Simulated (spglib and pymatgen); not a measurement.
Eu3NbO6 in P2₁/c

Space group P2₁/c (No. 14); a = 5.767 Å, b = 6.036 Å, c = 10.115 Å, α = γ = 90.00°, β = 124.74°

```tsv
atom	site	symmetry	x	y	z
Eu	4e	1	0.2366	0.0575	0.2544
Eu	2b	-1	0.5000	0.5000	0.5000
Nb	2c	-1	0.0000	0.0000	0.5000
O	4e	1	0.3452	0.4480	0.2271
O	4e	1	0.7717	0.3215	0.0555
O	4e	1	0.1008	0.2789	0.4295
```

### Question
Generate every atomic position in the conventional cell.

### Answer
20 atoms, in fractional coordinates:

```
atom       x       y       z
----  ------  ------  ------
Eu    0.2366  0.0575  0.2544
Eu    0.2366  0.4425  0.7544
Eu    0.7634  0.5575  0.2456
Eu    0.7634  0.9425  0.7456
Eu    0.5000  0.0000  0.0000
Eu    0.5000  0.5000  0.5000
Nb    0.0000  0.0000  0.5000
Nb    0.0000  0.5000  0.0000
O     0.3452  0.0520  0.7271
O     0.3452  0.4480  0.2271
O     0.6548  0.5520  0.7729
O     0.6548  0.9480  0.2729
O     0.2283  0.6785  0.9445
O     0.2283  0.8215  0.4445
O     0.7717  0.1785  0.5555
O     0.7717  0.3215  0.0555
O     0.1008  0.2211  0.9295
O     0.1008  0.2789  0.4295
O     0.8992  0.7211  0.5705
O     0.8992  0.7789  0.0705
```

Structure: Materials Project mp-1188621, relaxed with DFT. Analysis: spglib and pymatgen, 0.01 Å.
